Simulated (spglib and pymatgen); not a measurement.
# Sr2SnO4 in Pccn

Space group Pccn (No. 56); a = 5.735 Å, b = 5.803 Å, c = 12.553 Å, α = β = γ = 90.00°

| atom | site | symmetry | x | y | z |
|---|---|---|---|---|---|
| Sr | 8e | 1 | 0.0066 | 0.0125 | 0.3532 |
| Sn | 4a | -1 | 0.0000 | 0.0000 | 0.0000 |
| O | 8e | 1 | 0.0176 | 0.4563 | 0.3371 |
| O | 4c | ..2 | 0.2500 | 0.2500 | 0.0210 |
| O | 4d | ..2 | 0.7500 | 0.2500 | 0.0097 |

The cell is strained by +2 % along [010]; perpendicular directions and fractional coordinates are kept.

Question: Give the symmetry of the changed crystal and its independent sites.

Answer: Orthorhombic, point group mmm (order 8, from 8), Pearson symbol oP28. Sites in one of the equivalent settings:

Space group Pccn (No. 56); a = 5.735 Å, b = 5.919 Å, c = 12.553 Å, α = β = γ = 90.00°

| atom | site | symmetry | x | y | z |
|---|---|---|---|---|---|
| Sr | 8e | 1 | 0.0066 | 0.0125 | 0.3532 |
| Sn | 4a | -1 | 0.0000 | 0.0000 | 0.0000 |
| O | 8e | 1 | 0.0176 | 0.4563 | 0.3371 |
| O | 4c | ..2 | 0.2500 | 0.2500 | 0.0210 |
| O | 4d | ..2 | 0.7500 | 0.2500 | 0.0097 |

Structure: Materials Project mp-1194203, relaxed with DFT. (spglib and pymatgen; tolerance 0.01 Å.)
